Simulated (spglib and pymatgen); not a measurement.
AgNO$_{3}$: trigonal, a = 5.1819 Å, b = 5.1819 Å, c = 8.6362 Å, α = 90.00°, β = 90.00°, γ = 120.00°.

Q: Give the spacings of the planes (-2 2 1) and (1 3 -1) and the angle between them.

A: d(-2 2 1) = 2.172 Å, d(1 3 -1) = 1.232 Å, angle between normals 76.7°; both lie in the zone [-5 -1 -8].

Q: Compute d for (1 -2 2) and (3 -1 3) and their interplanar angle.

A: d(1 -2 2) = 2.222 Å, d(3 -1 3) = 1.461 Å, angle between normals 59.8°; both lie in the zone [-4 3 5].

Q: Give the spacings of the planes (2 -1 2) and (3 -1 -2) and the angle between them.

A: d(2 -1 2) = 2.222 Å, d(3 -1 -2) = 1.579 Å, angle between normals 53.4°; both lie in the zone [4 10 1].

The structure is the DFT-relaxed one (GGA, GGA+U or r2SCAN) of Materials Project entry mp-8196. By spglib and pymatgen, symprec 0.01 Å.
